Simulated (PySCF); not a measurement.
Gas-phase reaction: 4 ZnCH3 + C2H4 ⇌ 4 ZnH2 + 2 C3H4 (propyne)

Computed with PySCF and rigid-rotor harmonic-oscillator thermochemistry at 1 bar. † marks an energy on the PBE0/def2-TZVP geometry and frequencies; other levels use their own. MP2 and CCSD(T) freeze the core. 6-31G* has spherical d functions here. Open shells (unrestricted): ZnCH3 (multiplicity 2); the rest are closed-shell singlets. B3LYP is the form with VWN-RPA correlation. Zn: all electrons, no relativistic terms. ZnCH3, ZnH2: computed as isolated molecules; such fragments, hydroxides, amides, oligomers or adducts are transient or little studied in the gas. MP2 isn't extrapolated to the basis-set limit; its ΔH°(298 K) is 62.8 kJ in def2-SVP and 67.2 kJ in def2-TZVPP. CCSD(T) isn't extrapolated to the basis-set limit; its ΔH°(298 K) is 76.4 kJ in def2-SVP and 82.8 kJ in def2-TZVPP. The harmonic model lacks anharmonicity and excited electronic states, which grow with temperature; levels with a mode under 35 cm⁻¹ are left out.

| level | ΔE electronic, kJ | ΔH°(298 K), kJ | ΔS°(298 K), J/K | ΔG°(1600 K), kJ |
|---|---|---|---|---|
| B3LYP/6-31G* | 277 | 195 | 76 | 24 |
| B3LYP/def2-TZVP† | 168 | 97 | 60 | -37 |
| CCSD(T)/def2-SVP† | 148 | 76 | 60 | -57 |
| M06-2X/def2-TZVP† | 232 | 161 | 60 | 28 |
| MP2/def2-TZVPP† | 138 | 67 | 60 | -66 |
| PBE/def2-SVP | 189 | 119 | 60 | -14 |
| PBE0/def2-SVP† | 212 | 141 | 60 | 7 |
ΔH° is lowest at MP2/def2-TZVPP† and highest at B3LYP/6-31G*. No reference value is set beside these.
